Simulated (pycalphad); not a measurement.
Computed with pycalphad from the COST 507 light-alloy database (1999), at 1 atm. These are 1990s assessments: newer ones move some temperatures and phases. Phase fractions are per mole of atoms.

Give the equilibrium state of Mg-10.32Al-3.37Cu (at.%) at 177 °C.

hcp, fraction 0.799, with 1.6 Al, <0.01 Cu at.%; QPHASE, fraction 0.140, with 43.8 Al, 18.7 Cu at.%; TAU, fraction 0.061, with 48.0 Al, 12.1 Cu at.%.

Give the equilibrium state of Mg-10.32Al-3.37Cu (at.%) at 457 °C.

hcp, fraction 0.887, with 6.9 Al, <0.01 Cu at.%; LAVES_C36, fraction 0.113, with 36.9 Al, 29.7 Cu at.%.

Database names, with the compositions (at.%) that they take in these runs: LAVES_C36: Al 35-37 Mg 33 Cu 30-32; QPHASE: Al 44 Mg 37 Cu 19; TAU: Al 47 Mg 40 Cu 11-13.
